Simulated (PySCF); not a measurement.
Gas-phase reaction: 3 (CH₃)₂Si + 3 C₂H₆ ⇌ 3 SiH₄ + 4 C₃H₆ (cyclic)

Computed with PySCF (xtb for GFN2) and rigid-rotor harmonic-oscillator thermochemistry at 1 bar. † marks an energy on the PBE0/def2-TZVP geometry and frequencies; other levels use their own. MP2 freezes the core. 6-31G* has spherical d functions here. All species are closed-shell singlets. No R ln 2 is added for the mirror-image form of (CH₃)₂Si. (CH₃)₂Si: computed as isolated molecules; such fragments, hydroxides, amides, oligomers or adducts are transient or little studied in the gas. MP2 isn't extrapolated to the basis-set limit; its ΔH°(298 K) is 31.4 kJ in def2-SVP and 78.7 kJ in def2-TZVPP. The harmonic model lacks anharmonicity and excited electronic states, which grow with temperature; levels with a mode under 35 cm⁻¹ are left out. Internal rotation in (CH₃)₂Si, C₂H₆ is treated as a harmonic vibration of one conformer, which makes the entropy rough.

| level | ΔE electronic, kJ | ΔH°(298 K), kJ | ΔS°(298 K), J/K | ΔG°(800 K), kJ |
|---|---|---|---|---|
| GFN2-xTB | -239 | -316 | -36 | -286 |
| HF/6-31G* | 147 | 89 | -31 | 124 |
| HF/def2-TZVP† | 116 | 61 | -13 | 80 |
| M06-2X/def2-TZVP† | 152 | 96 | -13 | 115 |
| MP2/def2-SVP† | 87 | 31 | -13 | 50 |
| PBE0/def2-QZVP† | 148 | 93 | -13 | 112 |
| PBE0/def2-SVP† | 114 | 59 | -13 | 78 |
| r2SCAN/def2-TZVP† | 138 | 83 | -13 | 102 |
ΔH° is lowest at GFN2-xTB and highest at M06-2X/def2-TZVP†. No reference value is set beside these.
